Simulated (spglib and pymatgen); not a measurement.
Simulated powder pattern, Cu Kα, λ = 1.54184 Å (kinematic, ideal powder, no thermal factors, no anomalous dispersion; the 14 strongest lines at most, above 1 %, up to 2θ = 90°):

```json
[
 {"2θ (°)": "23.87", "I/Imax (%)": "65"},
 {"2θ (°)": "25.48", "I/Imax (%)": "16"},
 {"2θ (°)": "26.58", "I/Imax (%)": "38"},
 {"2θ (°)": "26.74", "I/Imax (%)": "100"},
 {"2θ (°)": "27.99", "I/Imax (%)": "97"},
 {"2θ (°)": "28.44", "I/Imax (%)": "73"},
 {"2θ (°)": "32.92", "I/Imax (%)": "31"},
 {"2θ (°)": "36.63", "I/Imax (%)": "18"},
 {"2θ (°)": "39.13", "I/Imax (%)": "16"},
 {"2θ (°)": "39.32", "I/Imax (%)": "31"},
 {"2θ (°)": "44.05", "I/Imax (%)": "18"},
 {"2θ (°)": "48.35", "I/Imax (%)": "26"},
 {"2θ (°)": "50.09", "I/Imax (%)": "23"},
 {"2θ (°)": "51.57", "I/Imax (%)": "16"}
]
```

Task: Which structure gives this pattern?
A) La3FeO6, Cmc2₁ (No. 36), a = 9.3855 Å, b = 11.8085 Å, c = 5.6967 Å, α = β = γ = 90.00°
B) CaFeO3, P2₁/c (No. 14), a = 5.3710 Å, b = 5.5028 Å, c = 9.2729 Å, α = γ = 90.00°, β = 124.22°
C) Cs4Fe2O5, C2/c (No. 15), a = 7.4471 Å, b = 18.1708 Å, c = 7.7118 Å, α = γ = 90.00°, β = 106.73°
D) Cs2FeO4, Pnma (No. 62), a = 8.4180 Å, b = 6.2759 Å, c = 11.1039 Å, α = β = γ = 90.00°

Result: D, Cs2FeO4, Pnma (No. 62), a = 8.4180 Å, b = 6.2759 Å, c = 11.1039 Å, α = β = γ = 90.00°

Other candidates: La3FeO6, DFT-relaxed, Materials Project mp-1180667; CaFeO3, DFT-relaxed, Materials Project mp-1272846; Cs4Fe2O5, DFT-relaxed, Materials Project mp-1191216.

Structure: Materials Project mp-17443, relaxed with DFT. Analysis: spglib and pymatgen, 0.01 Å.
